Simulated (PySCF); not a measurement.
Gas-phase reaction: SiHCl2 + 2 SiH → 2 SiCl + SiH3

Energies from PySCF, thermal terms from the rigid-rotor harmonic-oscillator model, ideal gas at 1 bar. † marks an energy on the PBE0/def2-TZVP geometry and frequencies. MP2 and CCSD(T) freeze the core. Open shells (unrestricted): SiHCl2 (multiplicity 2), SiH (multiplicity 2, electronic degeneracy 4), SiCl (multiplicity 2, electronic degeneracy 4), SiH3 (multiplicity 2). Spin-orbit splitting is ignored; it lowers the true energy and changes the entropy of SiH, SiCl. SiHCl2: computed as isolated molecules; such fragments, hydroxides, amides, oligomers or adducts are transient or little studied in the gas. MP2 isn't extrapolated to the basis-set limit; its ΔH°(298 K) is -98.4 kJ in def2-SVP and -102.0 kJ in def2-TZVPP. CCSD(T) isn't extrapolated to the basis-set limit; its ΔH°(298 K) is -97.8 kJ in def2-SVP and -96.3 kJ in def2-TZVPP. The harmonic model lacks anharmonicity and excited electronic states, which grow with temperature; levels with a mode under 35 cm⁻¹ are left out.

ΔH° and ΔS° at 298 K: BLYP/def2-TZVP† -115 kJ, 1 J/K; CCSD(T)/def2-SVP† -98 kJ, 1 J/K; M06-2X/def2-TZVP† -104 kJ, 1 J/K; MP2/def2-SVP† -98 kJ, 1 J/K; PBE/def2-TZVP† -115 kJ, 1 J/K.

### Question
With the heat capacities included, give log10 K (1 bar) at 500, 1000, 1800, 2000, 2500 K from BLYP/def2-TZVP†, CCSD(T)/def2-SVP†, M06-2X/def2-TZVP†, MP2/def2-SVP†, PBE/def2-TZVP†.

### Answer
| T (K) | BLYP/def2-TZVP† | CCSD(T)/def2-SVP† | M06-2X/def2-TZVP† | MP2/def2-SVP† | PBE/def2-TZVP† |
|---|---|---|---|---|---|
| 500 | 12.0 | 10.2 | 10.8 | 10.3 | 12.0 |
| 1000 | 5.9 | 5.0 | 5.3 | 5.0 | 5.9 |
| 1800 | 3.1 | 2.6 | 2.8 | 2.7 | 3.1 |
| 2000 | 2.8 | 2.3 | 2.5 | 2.4 | 2.8 |
| 2500 | 2.2 | 1.8 | 1.9 | 1.8 | 2.2 |
